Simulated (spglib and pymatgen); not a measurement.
**Sr$_{11}$In$_{7}$: one structure**

A powder of Sr11In7 is cubic.

Simulated powder pattern, Cu Kα, λ = 1.54184 Å (kinematic, ideal powder, no thermal factors, no anomalous dispersion; the 18 strongest lines at most, above 1 %, up to 2θ = 90°):

```csv
2θ (°),I/Imax (%)
9.93,18
17.23,24
25.98,41
28.33,49
29.65,100
30.08,96
32.95,49
38.81,52
43.06,36
50.15,30
50.98,12
53.16,14
57.33,16
58.60,13
59.35,22
61.32,16
68.89,18
79.60,14
```

Task: Index the lines and give the lattice centring and cell parameters.

Result: Centring F, a = b = c = 17.823 Å, α = β = γ = 90.00°. Lines: 9.93° (200), 17.23° (222), 25.98° (333)+(511), 28.33° (440), 29.65° (531), 30.08° (600)+(442), 32.95° (533), 38.81° (553)+(731), 43.06° (660)+(822), 50.15° (844), 50.98° (933)+(755), 53.16° (951)+(773), 57.33° (775)+(11 1 1), 58.60° (880), 59.35° (955)+(11 3 1), 61.32° (11 3 3)+(973), 68.89° (11 7 1)+(11 5 5), 79.60° (11 7 7)+(13 5 5). The structure behind the pattern has space group Fm-3m (No. 225); the lines alone need not fix it.

The structure is the DFT-relaxed one (GGA, GGA+U or r2SCAN) of Materials Project entry mp-642322. Analysis: spglib and pymatgen, 0.01 Å.
